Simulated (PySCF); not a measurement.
Gas-phase reaction: Si2H6 + N2H2 → H3SiNH2 + HSiNH2

Method: PySCF energies plus ideal-gas RRHO corrections (1 bar). † marks an energy on the PBE0/def2-TZVP geometry and frequencies; other levels use their own. CCSD(T) freezes the core. All species are closed-shell singlets. H3SiNH2, HSiNH2: computed as isolated molecules; such fragments, hydroxides, amides, oligomers or adducts are transient or little studied in the gas. CCSD(T) isn't extrapolated to the basis-set limit.

| level | ΔH°(298 K), kJ |
|---|---|
| CCSD(T)/def2-SVP† | (withheld) |
| HF/def2-TZVP† | (withheld) |
| PBE/def2-SVP | -165 |
| PBE/def2-TZVP† | -184 |
| PBE0/def2-QZVP† | (withheld) |
| PBE0/def2-SVP† | -178 |

Problem. Complete the blanks.

Solution. 
- CCSD(T)/def2-SVP†, ΔH°(298 K), kJ: -167
- HF/def2-TZVP†, ΔH°(298 K), kJ: -205
- PBE0/def2-QZVP†, ΔH°(298 K), kJ: -204
